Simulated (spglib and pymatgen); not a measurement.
Space group P-3m1 (No. 164); a = b = 4.6379 Å, c = 7.4738 Å, α = β = 90.00°, γ = 120.00°

```csv
atom,site,symmetry,x,y,z
Li,1b,-3m.,0.0000,0.0000,0.5000
Li,2d,3m.,0.6667,0.3333,0.3571
La,1a,-3m.,0.0000,0.0000,0.0000
Sb,2d,3m.,0.3333,0.6667,0.2586
```

The cell is strained by -3 % along [110]; perpendicular directions and fractional coordinates are kept.

### Question
Which space group has the crystal after this change?

### Answer
Monoclinic, point group 2/m (order 4, from 12), Pearson symbol mS12. Sites in one of the equivalent settings:

Space group C2/m (No. 12); a = 8.033 Å, b = 4.499 Å, c = 7.474 Å, α = β = γ = 90.00°

| atom | site | symmetry | x | y | z |
|---|---|---|---|---|---|
| Li | 2c | 2/m | 0.5000 | 0.5000 | 0.5000 |
| Li | 4i | m | 0.3333 | 0.0000 | 0.6429 |
| La | 2a | 2/m | 0.0000 | 0.0000 | 0.0000 |
| Sb | 4i | m | 0.3333 | 0.0000 | 0.2586 |

Structure: Materials Project mp-8405, relaxed with DFT. Analysis: spglib and pymatgen, 0.01 Å.
